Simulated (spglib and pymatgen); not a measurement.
## La₃Cu₃Bi₄: one structure

This cell was written in a non-standard basis with a shifted origin.

```
CELL_PARAMETERS angstrom
      3.94195     1.14164     9.20973
      4.29883     1.18975    -7.50671
      4.33310     8.62202    -2.92344
ATOMIC_POSITIONS crystal
  Bi 0.76625 0.20727 0.15064
  Bi 0.92657 0.70727 0.31096
  Bi 0.42657 0.52791 0.65064
  Bi 0.26625 0.70727 0.15064
  Bi 0.08689 0.02791 0.49032
  Bi 0.92657 0.20727 0.81096
  Bi 0.42657 0.02791 0.65064
  Bi 0.58689 0.52791 0.99032
  Cu 0.05157 0.61759 0.77564
  Cu 0.67657 0.36759 0.27564
  Cu 0.55157 0.86759 0.90064
  Cu 0.80157 0.86759 0.40064
  Cu 0.30157 0.11759 0.02564
  Cu 0.17657 0.36759 0.52564
  La 0.17657 0.36759 0.02564
  La 0.67657 0.36759 0.77564
  La 0.55157 0.61759 0.27564
  La 0.30157 0.86759 0.40064
  La 0.05157 0.86759 0.90064
  La 0.80157 0.11759 0.52564
```

### Question
Find the space group, the conventional cell and the occupied Wyckoff positions.

### Answer
Cubic, point group -43m, Pearson symbol cI40; the primitive cell holds 20 atoms. Sites, in one of the equivalent choices of origin:

Space group I-43d (No. 220); a = b = c = 10.0827 Å, α = β = γ = 90.00°

```json
[
 {"atom": "La", "site": "12b", "symmetry": "-4..", "x": "0.1250", "y": "0.5000", "z": "0.2500"},
 {"atom": "Cu", "site": "12a", "symmetry": "-4..", "x": "0.0000", "y": "0.2500", "z": "0.3750"},
 {"atom": "Bi", "site": "16c", "symmetry": ".3.", "x": "0.1698", "y": "0.1698", "z": "0.1698"}
]
```

The structure is the DFT-relaxed one (GGA, GGA+U or r2SCAN) of Materials Project entry mp-1105893. Analysis: spglib and pymatgen, 0.01 Å.
